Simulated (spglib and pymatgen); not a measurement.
**LaAl3 in P6₃/mmc**

Space group P6₃/mmc (No. 194); a = 6.695 Å, b = 6.695 Å, c = 4.622 Å, α = 90.00°, β = 90.00°, γ = 120.00°

| atom | site | symmetry | x | y | z |
|---|---|---|---|---|---|
| La | 2c | -6m2 | 0.3333 | 0.6667 | 0.2500 |
| Al | 6h | mm2 | 0.2711 | 0.1355 | 0.2500 |

### Question
Describe the stacking of atomic layers parallel to (100) and the surface mesh of an ideal cut.

### Answer
Surface mesh 4.622 Å × 6.695 Å, angle 90.0°, area 30.95 Å². The stacking repeats (up to a lateral shift) every 5.798 Å. Layers (atoms within 0.1 Å grouped), per mesh:

| layer | height (Å) | atoms | gap to next (Å) |
|---|---|---|---|
| 1 | 0.00 | La | 0.36 |
| 2 | 0.36 | Al | 0.79 |
| 3 | 1.15 | Al2 | 1.57 |
| 4 | 2.72 | Al2 | 0.79 |
| 5 | 3.50 | Al | 0.36 |
| 6 | 3.87 | La | 1.93 |

Structure: Materials Project mp-959, relaxed with DFT. Analysis: spglib and pymatgen, 0.01 Å.
